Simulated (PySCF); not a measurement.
Gas-phase reaction: 2 Si(OH)₄ + SiH₂ → H₃SiOH + Si₂O(OH)₆

Computed with PySCF and rigid-rotor harmonic-oscillator thermochemistry at 1 bar. † marks an energy on the PBE0/def2-TZVP geometry and frequencies; other levels use their own. MP2 freezes the core. 6-31G* has spherical d functions here. All species are closed-shell singlets. B3LYP is the form with VWN-RPA correlation. No R ln 2 is added for the mirror-image form of Si₂O(OH)₆. H₃SiOH, Si₂O(OH)₆: computed as isolated molecules; such fragments, hydroxides, amides, oligomers or adducts are transient or little studied in the gas. MP2 isn't extrapolated to the basis-set limit; its ΔH°(298 K) is -347.0 kJ in def2-SVP and -352.3 kJ in def2-TZVPP. The harmonic model lacks anharmonicity and excited electronic states, which grow with temperature; levels with a mode under 35 cm⁻¹ are left out. Internal rotation in Si(OH)₄, H₃SiOH, Si₂O(OH)₆ is treated as a harmonic vibration of one conformer, which makes the entropy rough.

ΔH° and ΔS° at 298 K: B3LYP/6-31G* -331 kJ, -164 J/K; MP2/def2-SVP† -347 kJ, -157 J/K; PBE/def2-SVP -333 kJ, -172 J/K; r2SCAN/def2-TZVP† -357 kJ, -157 J/K.

Problem. With the heat capacities included, give log10 K (1 bar) at 600, 800, 1200, 1600, 1800 K from B3LYP/6-31G*, MP2/def2-SVP†, PBE/def2-SVP, r2SCAN/def2-TZVP†.

Solution. 
```tsv
T (K)	B3LYP/6-31G*	MP2/def2-SVP†	PBE/def2-SVP	r2SCAN/def2-TZVP†
600	20.2	22.0	19.9	22.9
800	13.0	14.5	12.7	15.1
1200	5.9	7.0	5.5	7.5
1600	2.4	3.4	2.0	3.7
1800	1.2	2.2	0.9	2.4
```
